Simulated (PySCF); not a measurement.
Gas-phase reaction: C4H2 + 2 C4H8 (cyclic) ⇌ 3 C4H6 (butadiene)

Energies from PySCF (xtb for GFN2), thermal terms from the rigid-rotor harmonic-oscillator model, ideal gas at 1 bar. 'Table' is the NASA 1993 thermochemical table (part measured, part estimated). After a fit of one offset per element over all species, the range-separated, M06-2X, PBE0/def2-QZVP and CCSD(T)/def2-TZVPP enthalpies, where run, lie to one side of the table for C4H2 (+23 kJ/mol): a fault of the table's entry, another state or a shared error of the levels is possible; this was not checked at source. † marks an energy on the PBE0/def2-TZVP geometry and frequencies; other levels use their own. MP2 freezes the core. All species are closed-shell singlets. MP2 isn't extrapolated to the basis-set limit. The table's entry may be an old estimate for C4H2, C4H8 (cyclic) (not checked at source).

```
level              ΔH°(298 K), kJ
-----------------  --------------
table                      -176.8
BLYP/def2-TZVP†        (withheld)
GFN2-xTB                     30.5
M06-2X/def2-TZVP†          -165.3
MP2/def2-SVP†              -118.4
MP2/def2-TZVPP†        (withheld)
PBE/def2-SVP               -164.6
PBE0/def2-QZVP†        (withheld)
PBE0/def2-SVP†             -148.3
r2SCAN/def2-TZVP†      (withheld)
```

Complete the blanks.


- BLYP/def2-TZVP†, ΔH°(298 K), kJ: -235.6
- MP2/def2-TZVPP†, ΔH°(298 K), kJ: -131.3
- PBE0/def2-QZVP†, ΔH°(298 K), kJ: -164.9
- r2SCAN/def2-TZVP†, ΔH°(298 K), kJ: -189.5
